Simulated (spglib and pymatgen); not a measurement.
# CeCdPd in P-62m

Space group P-62m (No. 189); a = b = 7.7326 Å, c = 4.0535 Å, α = β = 90.00°, γ = 120.00°

| atom | site | symmetry | x | y | z |
|---|---|---|---|---|---|
| Ce | 3g | m2m | 0.5913 | 0.5913 | 0.5000 |
| Cd | 3f | m2m | 0.2492 | 0.2492 | 0.0000 |
| Pd | 2c | -6.. | 0.3333 | 0.6667 | 0.0000 |
| Pd | 1b | -62m | 0.0000 | 0.0000 | 0.5000 |

Task: Generate every atomic position in the conventional cell.

Result: 9 atoms, in fractional coordinates:

```tsv
atom	x	y	z
Ce	0.0000	0.4087	0.5000
Ce	0.4087	0.0000	0.5000
Ce	0.5913	0.5913	0.5000
Cd	0.0000	0.7508	0.0000
Cd	0.2492	0.2492	0.0000
Cd	0.7508	0.0000	0.0000
Pd	0.3333	0.6667	0.0000
Pd	0.6667	0.3333	0.0000
Pd	0.0000	0.0000	0.5000
```

The structure is the DFT-relaxed one (GGA, GGA+U or r2SCAN) of Materials Project entry mp-1079977. Analysis: spglib and pymatgen, 0.01 Å.
